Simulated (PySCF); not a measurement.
Gas-phase reaction: 3 H2S + 6 C3H4 (propyne) = 3 (CH3)2S + 2 C6H6

Method: PySCF energies plus ideal-gas RRHO corrections (1 bar). † marks an energy on the PBE0/def2-TZVP geometry and frequencies; other levels use their own. MP2 and CCSD(T) freeze the core. 6-31G* has spherical d functions here. All species are closed-shell singlets. B3LYP is the form with VWN-RPA correlation. MP2 isn't extrapolated to the basis-set limit; its ΔH°(298 K) is -1025.5 kJ in def2-SVP and -1038.8 kJ in def2-TZVPP. CCSD(T) isn't extrapolated to the basis-set limit. The harmonic model lacks anharmonicity and excited electronic states, which grow with temperature; levels with a mode under 35 cm⁻¹ are left out. Internal rotation in (CH3)2S is treated as a harmonic vibration of one conformer, which makes the entropy rough.

```json
[
 {"level": "B3LYP/def2-TZVP†", "ΔE electronic, kJ": "-1059", "ΔH°(298 K), kJ": "-965", "ΔS°(298 K), J/K": "-711", "ΔG°(2000 K), kJ": "474"},
 {"level": "BLYP/def2-TZVP†", "ΔE electronic, kJ": "-981", "ΔH°(298 K), kJ": "-887", "ΔS°(298 K), J/K": "-711", "ΔG°(2000 K), kJ": "552"},
 {"level": "CCSD(T)/def2-SVP†", "ΔE electronic, kJ": "-1081", "ΔH°(298 K), kJ": "-986", "ΔS°(298 K), J/K": "-711", "ΔG°(2000 K), kJ": "452"},
 {"level": "HF/6-31G*", "ΔE electronic, kJ": "-1116", "ΔH°(298 K), kJ": "-1016", "ΔS°(298 K), J/K": "-708", "ΔG°(2000 K), kJ": "425"},
 {"level": "MP2/def2-TZVPP†", "ΔE electronic, kJ": "-1133", "ΔH°(298 K), kJ": "-1039", "ΔS°(298 K), J/K": "-711", "ΔG°(2000 K), kJ": "400"},
 {"level": "PBE/def2-SVP", "ΔE electronic, kJ": "-1231", "ΔH°(298 K), kJ": "-1137", "ΔS°(298 K), J/K": "-713", "ΔG°(2000 K), kJ": "302"},
 {"level": "PBE/def2-TZVP†", "ΔE electronic, kJ": "-1170", "ΔH°(298 K), kJ": "-1076", "ΔS°(298 K), J/K": "-711", "ΔG°(2000 K), kJ": "362"},
 {"level": "PBE0/def2-SVP†", "ΔE electronic, kJ": "-1278", "ΔH°(298 K), kJ": "-1184", "ΔS°(298 K), J/K": "-711", "ΔG°(2000 K), kJ": "254"},
 {"level": "r2SCAN/def2-TZVP†", "ΔE electronic, kJ": "-1204", "ΔH°(298 K), kJ": "-1110", "ΔS°(298 K), J/K": "-711", "ΔG°(2000 K), kJ": "328"},
 {"level": "LDA/def2-TZVP†", "ΔE electronic, kJ": "-1380", "ΔH°(298 K), kJ": "-1286", "ΔS°(298 K), J/K": "-711", "ΔG°(2000 K), kJ": "153"},
 {"level": "ωB97X-V/def2-TZVP†", "ΔE electronic, kJ": "-1187", "ΔH°(298 K), kJ": "-1093", "ΔS°(298 K), J/K": "-711", "ΔG°(2000 K), kJ": "345"}
]
```
ΔH° is lowest at LDA/def2-TZVP† and highest at BLYP/def2-TZVP†. No reference value is set beside these.
